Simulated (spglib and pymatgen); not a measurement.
```
CELL_PARAMETERS angstrom
      0.00000     5.01133     5.01133
      5.01133     0.00000     5.01133
      5.01133     5.01133     0.00000
ATOMIC_POSITIONS crystal
  K  0.75000 0.75000 0.75000
  K  0.25000 0.25000 0.25000
  Sn 0.00000 0.00000 0.00000
  Cl 0.75648 0.75648 0.24352
  Cl 0.24352 0.24352 0.75648
  Cl 0.24352 0.75648 0.75648
  Cl 0.75648 0.24352 0.24352
  Cl 0.75648 0.24352 0.75648
  Cl 0.24352 0.75648 0.24352
```

Give the reciprocal lattice vectors (with 2π) and the volume of the Brillouin zone.

rows in 1/Å:
```
-0.6269   0.6269   0.6269
 0.6269  -0.6269   0.6269
 0.6269   0.6269  -0.6269
```

Zone volume 0.9855 Å⁻³.

How many irreducible k-points remain of a Γ-centred 6×6×6 mesh, with time reversal?

16 of 216.

The structure is the DFT-relaxed one (GGA, GGA+U or r2SCAN) of Materials Project entry mp-23499. By spglib and pymatgen, symprec 0.01 Å.
